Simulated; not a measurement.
# CeSnO3 in P4/mbm, a phase reached by a soft mode: following an unstable mode

Which phase does CeSnO3 in P4/mbm, a phase reached by a soft mode fall into along its unstable mode, and how much energy does it gain?

Program: an electronic-structure code. Level of theory: DFT PBEsol, scalar-relativistic, plane waves, PAW; PAW set soft_1. Results are calculated unless marked as measured.

This is a report of a sequence of runs, with most program output left out.

The structure was built from a prototype and need not be the compound's stable phase.

## 1. The starting structure

Symmetry: P4/mbm, No. 127, tetragonal system. Conventional cell: a = 6.002 Å, b = 6.002 Å, c = 4.362 Å, α = 90.00°, β = 90.00°, γ = 90.00°. Nearest to Sn lie 4 O at 2.59 Å. Ce has 6 O at 2.18 to 2.24 Å nearest. Nearest to O lie 2 Ce at 2.24 Å and 2 Sn at 2.59 Å. Nearest to O lie 2 Ce at 2.18 Å. Farther neighbours and most contacts between anions are not listed.

## 2. Linear response at the zone centre

This phase was reached earlier by freezing in an unstable mode of a structure of higher symmetry and relaxing. Its zone-centre modes can show that it is still unstable.

The input, input.yaml:

```yaml
crystal:
  lattice:
    - [6.0017636448, 0.0, 0.0]
    - [0.0, 6.0017636448, 0.0]
    - [0.0, 0.0, 4.362178966]
  atoms:
    - { symbol: Sn, position: [0.5, 0.0, 0.0] }
    - { symbol: Sn, position: [0.0, 0.5, 0.0] }
    - { symbol: Ce, position: [0.0, 0.0, 0.5] }
    - { symbol: Ce, position: [0.5, 0.5, 0.5] }
    - { symbol: O, position: [0.3348334944, 0.8348334944, 0.5] }
    - { symbol: O, position: [0.6651665056, 0.1651665056, 0.5] }
    - { symbol: O, position: [0.1651665056, 0.3348334944, 0.5] }
    - { symbol: O, position: [0.8348334944, 0.6651665056, 0.5] }
    - { symbol: O, position: [0.0, 0.0, 0.0] }
    - { symbol: O, position: [0.5, 0.5, 0.0] }
kpoints:
  mp_grid: { grid: [6, 6, 6] }
hamiltonian:
  xc: pbesol
  pseudopotentials: { kind: paw, paw: { folder: soft_1 }, xc_functional: pbe }
scf:
  occupations: { method: fixed }
output:
  eigenvalues: true
phonons:
  method: dfpt
  dielectric: true
  rigid_motions: translations
```

Started as:

```sh
$ dft run input.yaml --threads 8 --pin off --max-ram 16384MiB --backend cpu --events-out ev --progress --plain --runs-dir out
```

It took 2.4 min on 8 threads of Intel Xeon 6975P-C (Granite Rapids), shared host; peak memory 4.4 GiB; 16 min of CPU time.

This step gave:

* gap on the k-mesh: 1.048 eV
* volume per atom: 15.71 Å³
* sum-rule residual before enforcement: 2.16e-4 eV/Å²
* miss of the charge sum rule: 0.01054 e
* estimated error of the dielectric tensor: 0.06071
* estimated error of the Born charges: 0.03167 e
* point group: 4/mmm
* highest optical mode at the zone centre (no LO-TO term): 604.9 cm⁻¹
* lowest optical zone-centre mode: -227.1 cm⁻¹
* mean high-frequency dielectric constant: 8.235
* largest Born charge (third of the trace): 5.437 e
* top of the zone-centre spectrum with the field: 623.3 cm⁻¹

Without the LO-TO term. Patterns of degenerate modes are one choice out of their space. The modes at Γ (shares of kinetic energy by element, %) (negative means imaginary):

```tsv
mode	frequency (cm⁻¹)	symmetry	Sn %	Ce %	O %
1	-227.1	A2u	32	1	67
2	-204.3	B1u	29	0	71
3	-165.5	Eu	23	0	76
4	-165.5	Eu	23	0	76
5	-139.4	Eu	24	1	76
6	-139.4	Eu	24	1	76
7	0.0	acoustic	39	46	16
8	0.0	acoustic	39	46	16
9	0.0	acoustic	39	46	16
10	57.5	Eu	62	16	21
11	57.5	Eu	62	16	21
12	81.5	B1u	71	0	29
13	104.7	A1u	0	93	7
14	127.4	Eu	29	46	25
15	127.4	Eu	29	46	25
16	143.8	Eg	0	0	100
17	143.8	Eg	0	0	100
18	160.4	A2u	29	47	24
19	193.3	Eu	13	16	71
20	193.3	Eu	13	16	71
21	225.2	Eu	10	70	20
22	225.2	Eu	10	70	20
23	317.2	A1g	0	0	100
24	348.5	B1g	0	0	100
25	381.3	B2g	0	0	100
26	383.8	Eu	0	5	94
27	383.8	Eu	0	5	94
28	481.6	A1u	0	7	93
29	482.4	A2u	0	6	94
30	604.9	A2g	0	0	100
```

Displacements in mode 1 (-227.1 cm⁻¹), the largest set to 1:
```
Sn1  0.00  0.00 -0.36
Sn2  0.00  0.00 -0.36
Ce3  0.00  0.00  0.06
Ce4  0.00  0.00  0.06
O5   0.00  0.00  1.00
O6   0.00  0.00  1.00
O7   0.00  0.00  1.00
O8   0.00  0.00  1.00
O9   0.00  0.00  0.16
O10  0.00  0.00  0.16
```

Displacements in mode 19 (193.3 cm⁻¹), the largest set to 1:
```
Sn1 -0.33  0.03  0.00
Sn2  0.33 -0.01  0.00
Ce3  0.29 -0.16  0.00
Ce4 -0.26 -0.20  0.00
O5   0.81  0.88  0.00
O6   0.81  0.88  0.00
O7  -0.94  1.00  0.00
O8  -0.94  1.00  0.00
O9  -0.88 -0.43  0.00
O10  0.93 -0.31  0.00
```

Before it was imposed, the acoustic sum rule was missed by 2.2e-4 eV/Å² and the charge sum rule by 0.011 e. Small misses are needed for a sound result but don't prove that mesh and cutoff are converged. The lowest optical mode is imaginary, 227.1i cm⁻¹, so the energy falls along it.

The log warns of the k mesh: “the force constants stand on the 6×6×6 k-mesh, whose period is 12.86 times the interband length at k = (0.0000, 0.0000, -0.5000), direct gap 1.615 eV, under 14: take them and everything formed from them as unconverged”.

## 3. The mode frozen in, largest atomic shift 0 Å

The mode followed lies at Γ with frequency 227.1i cm⁻¹, the softest among the wavevectors solved. At small amplitude the distorted cell has space group no. 100 by a symmetry search on the positions. The undistorted cell that holds it gives the zero of energy on the same k mesh.

input.yaml, as its differences from that of step 2:

```diff
@@ -22,8 +22,6 @@
 scf:
-  occupations: { method: fixed }
+  occupations: { method: gaussian, width: 0.02 }
 output:
+  forces: true
+  stress: true
   eigenvalues: true
-phonons:
-  method: dfpt
-  dielectric: true
-  rigid_motions: translations
```

Run time: 3.2 s. Hardware: 8 threads; peak memory 0.96 GiB.

Numbers from this step:

| Quantity | Value |
| --- | --- |
| pressure | 3.34e-4 GPa |
| energy from the undistorted cell | 0 meV/atom |

At this level the gap is 1.05 eV on the k-mesh of the self-consistent run, which can miss the band edges.

## 4. The mode frozen in, largest atomic shift 0.45 Å

The atoms are moved along the unstable eigenvector, the largest shift by 0.45 Å, with the cell fixed.

input.yaml, the sections that differ from step 3:

```yaml
crystal:
  lattice:
    - [6.0017636448, 0.0, 0.0]
    - [0.0, 6.0017636448, 0.0]
    - [0.0, 0.0, 4.362178966]
  atoms:
    - { symbol: Sn, position: [0.5, 0.0, -0.0372638717] }
    - { symbol: Sn, position: [0.0, 0.5, -0.0372638717] }
    - { symbol: Ce, position: [0.0, 0.0, 0.506160563] }
    - { symbol: Ce, position: [0.5, 0.5, 0.506160563] }
    - { symbol: O, position: [0.3348334944, 0.8348334944, 0.6031594539] }
    - { symbol: O, position: [0.6651665056, 0.1651665056, 0.6031594539] }
    - { symbol: O, position: [0.1651665056, 0.3348334944, 0.6031594539] }
    - { symbol: O, position: [0.8348334944, 0.6651665056, 0.6031594539] }
    - { symbol: O, position: [0.0, 0.0, 0.0162200484] }
    - { symbol: O, position: [0.5, 0.5, 0.0162200484] }
# kpoints, hamiltonian, scf, output: as in step 3
```

Elapsed: 4.4 s, on 8 threads; peak memory 0.9 GiB; 30 s of CPU time.

Numbers from this step:

| Property | Result |
| --- | --- |
| pressure | 1.630 GPa |
| gap on the k-mesh | 0.9474 eV |
| energy from the undistorted cell | -88.68 meV/atom |

The energy, extrapolated to zero smearing, is -88.68 meV/atom against the undistorted cell.

The run ends at a pressure of 1.63 GPa, with forces up to 0.49 eV/Å.

## 5. Energy along the mode, all amplitudes (two of the runs are shown above)

An imaginary frequency means negative curvature, so the energy should fall and then rise again as anharmonic terms take over.

Numbers from this step:

```yaml
depth_at_the_lowest_point_sampled: 88.68 meV/atom
largest_atomic_shift_at_that_point: 0.45 Å
```

Table of energy from the parent by largest atomic shift:

```tsv
largest atomic shift (Å)	energy from the parent (meV/atom)
0.000	0
0.040	-1.46
0.080	-5.77
0.140	-17.0
0.220	-38.6
0.320	-68.3
0.450	-88.7
0.600	-34.0
```

Displacement at unit largest shift by atom:

```tsv
atom	x (Å)	y (Å)	z (Å)	size
Sn1	0.00	0.00	-0.36	0.36
Sn2	0.00	0.00	-0.36	0.36
Ce3	0.00	0.00	0.06	0.06
Ce4	0.00	0.00	0.06	0.06
O5	0.00	0.00	1.00	1.00
O6	0.00	0.00	1.00	1.00
O7	0.00	0.00	1.00	1.00
O8	0.00	0.00	1.00	1.00
O9	0.00	0.00	0.16	0.16
O10	0.00	0.00	0.16	0.16
```

The lowest of the steps tried is at 0.45 Å, 88.7 meV/atom below the parent; the bottom of the well need not coincide with a step.

## 6. Relaxation from the frozen mode

Starting from the lowest point found, all atoms and the cell are let go, so that strain and other modes of the same symmetry can join in.

input.yaml, as its differences from that of step 4:

```diff
@@ -22,3 +22,3 @@
 scf:
-  occupations: { method: gaussian, width: 0.02 }
+  occupations: { method: fixed }
 output:
@@ -27 +27,6 @@
   eigenvalues: true
+relax:
+  adjacent_minimum: "off"
+  f_tol: 0.002
+  max_steps: 120
+  cell: { stress_tol: 0.03 }
```

Elapsed: 46 s, on 8 threads; peak memory 0.9 GiB; 5.5 min of CPU time.

Step by step:

```tsv
step	energy less that of the first step (eV)	largest force component (eV/Å)	pressure (GPa)	volume (Å³)
1	0.0000	0.4756	1.63	157.13
2	-0.0597	0.7591	-0.11	165.98
3	-0.1978	0.1002	-0.73	163.44
4	-0.2041	0.0880	-0.24	162.63
5	-0.2090	0.0217	-0.07	162.39
6	-0.2094	0.0284	0.20	162.04
7	-0.2093	0.0054	-0.02	162.29
8	-0.2094	0.0007	0.00	162.24
9*	-0.2207	0.0016	0.12	162.24
10	-0.2204	0.0003	0.01	162.43
11*	-0.2207	0.0003	0.01	162.43
```

Relaxation steps marked * repeat the geometry before them on a plane-wave basis chosen anew for their cell, so energy and pressure can jump there. Relaxation step 6 was tried and not accepted.

The run keeps the 8 symmetry operations that it works with, so distortions that break them were not tested.

```tsv
conventional cell, symmetrised	before	after	change
a (Å)	6.002	6.047	+0.8 %
b (Å)	6.002	6.047	+0.8 %
c (Å)	4.362	4.442	+1.8 %
volume (Å³/atom)	15.71	16.24	+3.4 %
```

The atoms that moved most (Å, as changes of fractional coordinates times the final cell):

```tsv
atom	dx	dy	dz	length
Sn2	0.000	0.000	-0.107	0.107
Sn1	0.000	0.000	-0.107	0.107
O5	-0.071	-0.071	-0.004	0.100
O8	-0.071	0.071	-0.004	0.100
O7	0.071	-0.071	-0.004	0.100
O6	0.071	0.071	-0.004	0.100
O9	0.000	0.000	0.075	0.075
O10	0.000	0.000	0.075	0.075
```

Numbers from this step:

```yaml
pressure: 0.006868 GPa
gap_on_the_k_mesh: 1.287 eV
volume_per_atom: 16.24 Å³
```

The distorted start has space group P4bm; the relaxation ends in P4bm.

## 7. The new phase in its own primitive cell

The relaxed structure is symmetrised, reduced to its primitive cell and relaxed tightly, as its phonons need.

input.yaml, the sections that differ from step 6:

```yaml
crystal:
  lattice:
    - [6.0471053442, 0.0, 0.0]
    - [0.0, 6.0471053442, 0.0]
    - [0.0, 0.0, 4.4418875153]
  atoms:
    - { symbol: Sn, position: [0.5, 0.0, 0.9385525545] }
    - { symbol: Sn, position: [0.0, 0.5, 0.9385525545] }
    - { symbol: Ce, position: [0.0, 0.0, 0.5152696319] }
    - { symbol: Ce, position: [0.5, 0.5, 0.5152696319] }
    - { symbol: O, position: [0.323156156, 0.823156156, 0.6022290602] }
    - { symbol: O, position: [0.676843844, 0.176843844, 0.6022290602] }
    - { symbol: O, position: [0.176843844, 0.323156156, 0.6022290602] }
    - { symbol: O, position: [0.823156156, 0.676843844, 0.6022290602] }
    - { symbol: O, position: [0.0, 0.0, 0.0331553406] }
    - { symbol: O, position: [0.5, 0.5, 0.0331553406] }
relax:
  adjacent_minimum: "off"
  f_tol: 0.001
  max_steps: 60
  cell: { stress_tol: 0.01 }
# kpoints, hamiltonian, scf, output: as in step 6
```

It took 9.9 s on 8 threads; peak memory 0.86 GiB; 70 s of CPU time.

Little changed from the start: no atom moved by 0.005 Å and no cell edge by 0.1 %.

Numbers from this step:

| Item | Value |
| --- | --- |
| pressure | 0.006869 GPa |
| direct gap on mesh | 1.370 eV |

The largest force component left is 0.29 meV/Å and the pressure is 0.007 GPa, within the tolerances set. The cell now holds 16.24 Å³/atom.

## 8. Modes of the new phase

A relaxed structure may still be a saddle point, so its zone-centre modes are computed. The response to a homogeneous field gives the Born charges and the dielectric tensor.

input.yaml, as its differences from that of step 7:

```diff
@@ -24,9 +24,6 @@
 output:
-  forces: true
-  stress: true
   eigenvalues: true
-relax:
-  adjacent_minimum: "off"
-  f_tol: 0.001
-  max_steps: 60
-  cell: { stress_tol: 0.01 }
+phonons:
+  method: dfpt
+  dielectric: true
+  rigid_motions: translations
```

It took 3.2 min on 8 threads; peak memory 4.5 GiB.

Numbers from this step:

```
sum-rule residual before enforcement                    : 3.06e-5 eV/Å²
miss of the charge sum rule                             : 0.005274 e
estimated error of the dielectric tensor                : 0.04830
estimated error of the Born charges                     : 0.04230 e
point group                                             : 4mm
highest optical mode at the zone centre (no LO-TO term) : 587.5 cm⁻¹
lowest optical zone-centre mode                         : -67.57 cm⁻¹
mean high-frequency dielectric constant                 : 7.388
largest Born charge (third of the trace)                : 5.867 e
top of the zone-centre spectrum with the field          : 587.5 cm⁻¹
```

Without the LO-TO term. Patterns of degenerate modes are one choice out of their space. Modes at Γ, with each element's share of the kinetic energy (negative means imaginary):

```tsv
mode	frequency (cm⁻¹)	symmetry	Sn %	Ce %	O %
1	-67.6	E	29	1	70
2	-67.6	E	29	1	70
3	-48.4	E	68	8	24
4	-48.4	E	68	8	24
5	0.0	acoustic	39	46	16
6	0.0	acoustic	39	46	16
7	0.0	acoustic	39	46	16
8	50.7	E	25	16	58
9	50.7	E	25	16	58
10	93.9	A2	0	96	4
11	98.4	B2	84	0	16
12	148.0	A1	42	51	7
13	156.6	E	12	46	42
14	156.6	E	12	46	42
15	193.8	A1	11	1	88
16	198.8	E	2	34	63
17	198.8	E	2	34	63
18	236.4	E	19	44	37
19	236.4	E	19	44	37
20	248.7	B2	12	0	88
21	359.7	E	5	2	93
22	359.7	E	5	2	93
23	361.9	A1	4	2	94
24	363.7	B1	0	0	100
25	364.4	A2	0	3	97
26	394.0	E	1	3	96
27	394.0	E	1	3	96
28	423.3	A1	4	0	95
29	447.3	B2	3	0	97
30	587.5	A2	0	0	100
```

Displacements in mode 2 (-67.6 cm⁻¹), the largest set to 1:
```
Sn1  0.02  0.14  0.00
Sn2  0.23 -0.27  0.00
Ce3 -0.04  0.02  0.00
Ce4 -0.04  0.02  0.00
O5  -0.12 -0.01  0.13
O6  -0.12 -0.01 -0.13
O7  -0.22  0.18 -0.39
O8  -0.22  0.18  0.39
O9   0.26  1.00  0.00
O10 -0.65 -0.81  0.00
```

Displacements in mode 15 (193.8 cm⁻¹), the largest set to 1:
```
Sn1  0.00  0.00 -0.27
Sn2  0.00  0.00 -0.27
Ce3  0.00  0.00 -0.06
Ce4  0.00  0.00 -0.06
O5  -0.73 -0.73  1.00
O6   0.73  0.73  1.00
O7   0.73 -0.73  1.00
O8  -0.73  0.73  1.00
O9   0.00  0.00  0.57
O10  0.00  0.00  0.57
```

Optical modes at the zone centre, without and with the macroscopic field of the longitudinal modes; each column is sorted by frequency, so a row need not hold one and the same mode. Modes with and without the field, by row:

```tsv
rank among optical modes	no field (cm⁻¹)	q along (1, 0, 0) (cm⁻¹)	q along (0, 0, 1) (cm⁻¹)
1	-67.6	-67.6	-67.6
2	-67.6	-64.4	-67.6
3	-48.4	-48.4	-48.4
4	-48.4	19.2	-48.4
5	50.7	50.7	50.7
6	50.7	90.8	50.7
7	93.9	93.9	93.9
8	98.4	98.4	98.4
9	148	148	154.5
10	156.6	156.6	156.6
11	156.6	174	156.6
12	193.8	193.8	198.8
13	198.8	198.8	198.8
14	198.8	230.6	236.4
15	236.4	236.4	236.4
16	236.4	237	238.5
17	248.7	248.7	248.7
18	359.7	359.7	359.7
19	359.7	361.9	359.7
20	361.9	363.7	363.7
21	363.7	364.4	364.4
22	364.4	385.2	394
23	394	394	394
24	394	423.3	423
25	423.3	447.3	447.3
26	447.3	522.6	586.8
27	587.5	587.5	587.5
```

Born charge (rows field, columns displacement) (e), principal values of the symmetric part by kind of site:

```tsv
atom	atoms with these values	low	middle	high	mean
Sn1	2	2.35	2.96	4.02	3.11
Ce3	2	5.29	5.29	7.01	5.87
O5	4	-4.01	-3.04	-1.64	-2.90
O9	2	-5.53	-2.01	-2.01	-3.18
```

In full for O5:

```
-3.23  0.78 -0.53
 0.78 -3.23 -0.53
-0.44 -0.44 -2.22
```

High-frequency dielectric tensor:

```
7.20 0.00 0.00
0.00 7.20 0.00
0.00 0.00 7.76
```

Transverse modes; imaginary modes are left out. Lines of the infrared spectrum (strongest = 100):

```tsv
position (cm⁻¹)	lines merged	relative intensity
51	1	10
94	1	0.0
98	1	0.0
148	1	7.9
157	1	18
194	1	34
199	1	18
236	1	0.1
249	1	0.0
360	1	88
362	1	100
364	2	0.0
394	1	28
423	1	0.5
447	1	0.0
588	1	0.0
```

Before it was imposed, the acoustic sum rule was missed by 3.1e-5 eV/Å² and the charge sum rule by 0.0053 e. Small misses are needed for a sound result but don't prove that mesh and cutoff are converged. The lowest optical mode is imaginary, 67.6i cm⁻¹, so the energy falls along it.

## 9. The phases reached

The phases reached along the modes that were followed are set side by side.

Energies are those of the first relaxation, on the mesh of the frozen mode; space group, volume and gap are those of the last relaxation. Phases, by row:

```tsv
mode frozen in	space group	energy from parent (meV/atom)	volume (Å³/atom)	gap on mesh (eV)	lowest zone-centre optical mode (cm⁻¹)	largest shift (Å)
parent	P4/mbm	0	15.71	1.048	–	–
q = (0, 0, 0), 227i cm⁻¹	P4bm	-110.8	16.24	1.287	-67.6	0.443
```

## 10. What came out

```json
{
 "unstable mode of the parent": "q = (0, 0, 0), 227i cm⁻¹",
 "depth at the lowest point sampled": "88.7 meV/atom",
 "largest atomic shift at that point": "0.45 Å",
 "space group reached (within 0.01 Å)": "P4bm",
 "energy gained over the parent (first relaxation, on the mesh of the frozen mode)": "111 meV/atom",
 "volume per atom, phase reached": "16.2 Å³",
 "gap on the k-mesh, phase reached": "1.29 eV",
 "lowest optical zone-centre mode, phase reached": "-67.6 cm⁻¹",
 "highest optical mode at the zone centre (no LO-TO term), phase reached": "587 cm⁻¹"
}
```

In words: Along this mode the structure falls into P4bm, 111 meV/atom below the parent. At the parent's cell the well is 88.68 meV/atom deep on the steps tried, with its lowest point at a shift of 0.45 Å. Relaxing atoms and cell changes the gain by +22.07 meV/atom against the lowest step (energies at zero smearing). The new phase still has an imaginary mode at the zone centre of its cell, so it is a saddle point on the way to a lower structure. Each path keeps the symmetry of its pattern, so a lower phase may lie along a pattern not tried. With the field response the log warns that the k mesh is coarse for the force constants too, so the frequencies may not be converged. The 4f shell is treated without a U, so valence and screening may be off. Spin-orbit coupling is left out, which can matter for the heavy elements here. The PAW files were made for PBE and serve the other functionals too. The starting cell was built on a prototype and not taken from a measurement, so the phase need not exist.

[Logs are printed without paths, hosts, clocks, repeated set-up lines and the standing remarks that a program may print on its own settings, such as how far it seeks lower states.]

[Hosts, paths, dates, database ids (printed as entryN), source tags and the programs' standing remarks are cut or masked in the printed files.]
